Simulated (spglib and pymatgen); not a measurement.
## NdPPd: a form to analyse

The cell below is in an arbitrary setting: basis, origin, orientation and order of atoms are not standard.

```xyz
6
Lattice="-2.4259 -4.3186 -7.4271 6.2493 3.7362 -0.6190 -2.0364 -3.6726 0.4042" Properties=species:S:1:pos:R:3 pbc="T T T"
Nd     3.9650     1.1533    -2.3029
Nd     1.7338    -2.8423    -5.8143
P     -2.3350    -5.1716    -3.4438
P      1.9792     0.0694    -0.1387
Pd    -0.1038    -1.1760     0.0676
Pd    -0.2519    -3.9262    -3.6502
```

**Question.** Find the space group, the conventional cell and the occupied Wyckoff positions.

**Answer.** Hexagonal, point group 6/mmm, Pearson symbol hP6; the primitive cell holds 6 atoms. Sites, in one of the equivalent choices of origin:

Space group P6₃/mmc (No. 194); a = b = 4.2188 Å, c = 7.8675 Å, α = β = 90.00°, γ = 120.00°

```
atom  site  symmetry       x       y       z
----  ----  --------  ------  ------  ------
Nd      2a      -3m.  0.0000  0.0000  0.0000
P       2d      -6m2  0.6667  0.3333  0.2500
Pd      2c      -6m2  0.3333  0.6667  0.2500
```

Structure: Materials Project mp-3570, relaxed with DFT. Analysis: spglib and pymatgen, 0.01 Å.
